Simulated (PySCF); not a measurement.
Stepwise substitution at one centre (Ge Br-OCH3). All species are isolated molecules in the gas phase. One relaxed conformer stands for each flexible species; it need not be the lowest. Strings in code marks are SMILES.

Computed with PBE-D3(BJ)/def2-TZVP // PBE0-D3(BJ)/def2-SVP in PySCF 2.14.0. Excitations are Tamm–Dancoff values on a coarser integration grid. The basis has no diffuse functions, so Rydberg states are missing or too high.

```
species                                                                                                   HOMO–LUMO gap (eV)  S1–T1 gap (TDA) (eV)  HOMO (eV)  S1 excitation (TDA) (eV)
--------------------------------------------------------------------------------------------------------  ------------------  --------------------  ---------  ------------------------
1 of 4 Br replaced by OCH3 (`C[O][Ge]([Br])([Br])[Br]` (C–O–Ge–Br torsion 60°))                                          ___                  0.21      -7.16                       ___
2 of 4 Br replaced by OCH3 (`C[O][Ge]([Br])([Br])[O]C` (C–O–Ge–Br torsion -179°, Br–Ge–O–C torsion 63°))                4.51                   ___      -6.94                      4.62
3 of 4 Br replaced by OCH3 (`[O]([Ge]([Br])([O]C)[O]C)C`)                                                                ___                  0.27      -6.77                      5.29
4 of 4 Br replaced by OCH3 (`C[O][Ge]([O]C)([O]C)[O]C`)                                                                 5.62                  0.31      -6.45                      5.77
```

Q: Some entries are withheld; supply them.

A: 
- 1 of 4 Br replaced by OCH3 (`C[O][Ge]([Br])([Br])[Br]` (C–O–Ge–Br torsion 60°)), HOMO–LUMO gap (eV): 4.03
- 1 of 4 Br replaced by OCH3 (`C[O][Ge]([Br])([Br])[Br]` (C–O–Ge–Br torsion 60°)), S1 excitation (TDA) (eV): 4.13
- 2 of 4 Br replaced by OCH3 (`C[O][Ge]([Br])([Br])[O]C` (C–O–Ge–Br torsion -179°, Br–Ge–O–C torsion 63°)), S1–T1 gap (TDA) (eV): 0.23
- 3 of 4 Br replaced by OCH3 (`[O]([Ge]([Br])([O]C)[O]C)C`), HOMO–LUMO gap (eV): 5.16
